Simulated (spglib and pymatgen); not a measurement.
**LiMo$_{6}$Cl$_{13}$ structure problem**

LiMo₆Cl₁₃: triclinic, a = 8.9090 Å, b = 9.0712 Å, c = 13.9808 Å, α = 95.60°, β = 102.92°, γ = 113.73°.

### Question
Compute d for (2 1 -1) and (3 3 -2) and their interplanar angle.

### Answer
d(2 1 -1) = 3.178 Å, d(3 3 -2) = 1.635 Å, angle between normals 12.2°; both lie in the zone [113].

### Question
Compute d for (3 1 -1) and (3 -1 1) and their interplanar angle.

### Answer
d(3 1 -1) = 2.299 Å, d(3 -1 1) = 2.675 Å, angle between normals 36.5°; both lie in the zone [0 -1 -1].

### Question
Compute d for (0 -1 3) and (-2 3 0) and their interplanar angle.

### Answer
d(0 -1 3) = 4.295 Å, d(-2 3 0) = 2.895 Å, angle between normals 112.6°; both lie in the zone [-9 -6 -2].

Coordinates from mp-680167 of the Materials Project (computed, not measured). Analysis: spglib and pymatgen, 0.01 Å.
